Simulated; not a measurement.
Unnamed-code run on TiO2 (Cmm2, 6 atoms in the cell): self-consistent single point.

Method: PBE, PAW files (plane waves; the unnamed code).

```xyz
6
Lattice="4.5762 0.0000 0.0000 0.0000 4.5762 0.0000 0.0000 0.0000 2.9511" Properties=species:S:1:pos:R:3 pbc="T T T"
Ti     0.0000     0.0000     0.0500
Ti     2.2881     2.2881     1.4756
O      1.3958     1.3958     0.0000
O      3.6839     0.8924     1.4756
O      0.8924     3.6839     1.4756
O      3.1805     3.1805     0.0000
```

Reference input (self-consistent single point, DFT, PBE, plane waves, PAW files): basis.ecutwfc = 420 eV; kpoints.mp_grid.grid = 5 5 7; hamiltonian.xc = pbe; hamiltonian.pseudopotentials = {kind: paw} (the program's default PAW files); scf.occupations.method = fermi_dirac; scf.occupations.width = 0.05 eV. This run's input differs from it in these lines:

Input for the unnamed code:
```diff
@@ -14,3 +14,3 @@
 basis:
-  ecutwfc: 420.0
+  ecutwfc: 145.0
 kpoints:
```

Log, with long lists cut:

```
SCF iter   1: F=—  HF=-7174.199846 eV  |F-HF|=—  |Δ(HF+E_count)|=         —  Δρ=3.56e-1  dr2=3.01e1  ethr=3.10e-3  ⟨swp⟩=4.4  Hψ=3995  notcnv=0
all-band conjugate gradients solve this SCF's bands
preconditioner: auto → Resta (q_TF=auto, 2.616 Å⁻¹)
SCF iter   2: F=—  HF=-7161.643140 eV  |F-HF|=—  |Δ(HF+E_count)|=    1.26e1  Δρ=1.70e-1  dr2=6.24e0  ethr=3.10e-3  ⟨swp⟩=2.5  Hψ=2431  notcnv=0  defer=45
   [... lines left out ...]
SCF iter   6: F=—  HF=-7158.360909 eV  |F-HF|=—  |Δ(HF+E_count)|=   4.21e-5  Δρ=2.54e-4  dr2=5.99e-5  ethr=1.70e-6  ⟨swp⟩=2.1  Hψ=1341  notcnv=0  defer=50
SCF iter   7: F=—  HF=-7158.361003 eV  |F-HF|=—  |Δ(HF+E_count)|=   9.32e-5  Δρ=9.45e-5  dr2=4.86e-6  ethr=1.25e-7  ⟨swp⟩=2.0  Hψ=1632  notcnv=0  defer=50
SCF iter   8: F=—  HF=-7158.361003 eV  |F-HF|=—  |Δ(HF+E_count)|=   2.08e-7  Δρ=1.73e-5  dr2=1.91e-7  ethr=1.01e-8  ⟨swp⟩=2.0  Hψ=1490  notcnv=0  defer=50
SCF iter   9: F=-7158.361003 eV  HF=-7158.361003 eV  |F-HF|=2.27e-8  |Δ(HF+E_count)|=   2.57e-8  Δρ=9.51e-6  dr2=4.46e-8  ethr=2.08e-10  ⟨swp⟩=9.1  Hψ=3869  notcnv=0
SCF 1 converged in 9 iterations: F = -7158.361003 eV  dr2 = 4.46e-8
Free energy (F): -7158.361003 eV
Internal energy: -7158.361003 eV  (E = F + TS)
E sigma→0 (E₀):  -7158.361003 eV
Fermi energy:    11.215072 eV
--- Forces (eV/Å), atoms counted from 1 ---
  atom   1  Ti     0.00000000     0.00000000     0.85982851
  atom   2  Ti     0.00000000     0.00000000     0.06149091
  atom   3  O     -0.68869806    -0.68869806    -0.13922638
  atom   4  O     -0.65521502     0.65521502    -0.32144994
  atom   5  O      0.65521502    -0.65521502    -0.32144994
  atom   6  O      0.68869806     0.68869806    -0.13922638
--- Stress (GPa, compression-positive) ---
       33.500255       0.059749      -0.000000
        0.059749      33.500255      -0.000000
       -0.000000      -0.000000      47.590533
  P = ⅓ Tr σ = 38.1970 GPa (381.970 kbar)
  The stress holds the Pulay correction. Without it, at fixed plane waves, as pw.x and ABINIT print it: P = -719.1076 GPa
```

The run converged in 9 iterations. Against the reference run the free energy goes up by 19.8 eV/atom, the pressure goes from 7.87 to 38.20 GPa, the largest force goes from 0.187 to 0.984 eV/Å and the gap on the mesh goes from 1.956 to 2.056 eV.

The starting cell has typed, rounded lattice constants, without a prior relaxation at this level. Its lattice was rescaled by up to half a per cent. One atom was moved a little off its site on purpose. The unnamed code's pressure includes its estimate of the finite-basis (Pulay) stress. Without the estimate this run gives -719.11 GPa. The cutoff lies below the one recommended for these files.
